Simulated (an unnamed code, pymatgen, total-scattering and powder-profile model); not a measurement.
## Which form of Cr2Mo?

Calculated pattern (pymatgen): kinematic powder X-ray diffraction, neutral independent atoms without anomalous dispersion, Lorentz-polarisation factor of an unpolarised beam without monochromator, no thermal factor.

Reference patterns for Co Kα (mean) X-rays, λ = 1.79026 Å (the strongest 22 lines at most, each phase's strongest in the range = 100):

A. Cr2Mo: Fd-3m, a = 6.804 Å, 24 atoms in the cell, 8.43 g/cm³.

```csv
2θ (°),d (Å),I,hkl
26.34,3.9286,2.9,111
43.69,2.4057,52.9,220
51.74,2.0516,100.0,311
54.22,1.9643,21.5,222
80.25,1.3890,18.2,422
86.24,1.3095,30.6,"511, 333"
```

B. Cr2Mo: Fm-3m, a = 5.842 Å, 12 atoms in the cell, 6.66 g/cm³.

```tsv
2θ (°)	d (Å)	I	hkl
30.78	3.3728	64.6	111
51.37	2.0654	100.0	220
61.09	1.7614	27.3	311
75.60	1.4605	15.3	400
83.81	1.3402	11.7	331
```

All phases are invented structures, not known compounds.

Simulated profile: kinematic lines, pseudo-Voigt shape with a Gaussian part from the instrument and a Lorentzian part 0.9λ/(D cos θ) + 4ε tan θ from the sample; no absorption or asymmetry.

The scan: Cu Kα1 X-rays, λ = 1.5406 Å; 5° to 130° in steps of 0.01°; instrument width H² = U tan²θ + V tan θ + W with U = 0.0241, V = -0.00757, W = 0.00829 deg²; strongest peak 30000 counts, Poisson noise, background 5 % of it at low angle. Picked peaks:

| 2θ (°) | height |
| --- | --- |
| 22.615 | 3.5 |
| 37.349 | 55.8 |
| 44.105 | 100.0 |
| 46.178 | 21.2 |
| 59.122 | 0.8 |
| 67.362 | 12.8 |
| 72.063 | 19.2 |
| 79.643 | 13.2 |
| 84.080 | 0.6 |
| 91.439 | 4.0 |
| 95.845 | 4.7 |
| 97.348 | 2.9 |
| 115.798 | 4.3 |
| 120.811 | 7.9 |
| 129.840 | 1.6 |

**Question.** Which of the listed phases is the sample?

A (Cr2Mo, Fd-3m): its lines 220 (d = 2.406 Å) at 37.35°, 311 (d = 2.052 Å) at 44.10°, 222 (d = 1.964 Å) at 46.18° and 511+333 (d = 1.310 Å) at 72.06° stand free of the others.

The sample is form A alone (crystallites of 100 nm).

Wall times in the study that this comes from, which may hold more runs than are used here (Cr2Mo), all on 4 threads of Arm Neoverse V1, shared host:

| program | run | level | atoms | k-mesh | cutoff | runs | wall time |
| --- | --- | --- | --- | --- | --- | --- | --- |
| pymatgen | X-ray powder pattern | – | – | – | – | 2 | 1.4 to 1.8 s each |
| unnamed code | cell relaxation | PBE, spin-polarised | 6 | 7×7×7 | 420 eV | 1 | 19 s |
| unnamed code | cell relaxation | PBE, spin-polarised | 3 | 8×8×8 | 420 eV | 1 | 7.5 s |

[Logs are printed without paths, hosts, clocks, repeated set-up lines and the standing remarks that a program may print on its own settings, such as how far it seeks lower states.]

[A formula made up here can match a known compound.]
